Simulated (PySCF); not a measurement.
Gas-phase reaction: 3 InF₃ + N₂ ⇌ 3 InF + 2 NF₃

Energies from PySCF, thermal terms from the rigid-rotor harmonic-oscillator model, ideal gas at 1 bar. † marks an energy on the PBE0/def2-TZVP geometry and frequencies. CCSD(T) freezes the core. All species are closed-shell singlets. In: scalar-relativistic def2 core potential, no spin-orbit coupling. CCSD(T) isn't extrapolated to the basis-set limit.

```csv
level,"ΔH°(298 K), kJ"
CCSD(T)/def2-SVP†,1312
HF/def2-TZVP†,(withheld)
PBE/def2-TZVP†,(withheld)
PBE0/def2-QZVP†,1178
LDA/def2-TZVP†,1010
```

Task: Fill in the missing entries.

Result: 
- HF/def2-TZVP†, ΔH°(298 K), kJ: 1427
- PBE/def2-TZVP†, ΔH°(298 K), kJ: 1073
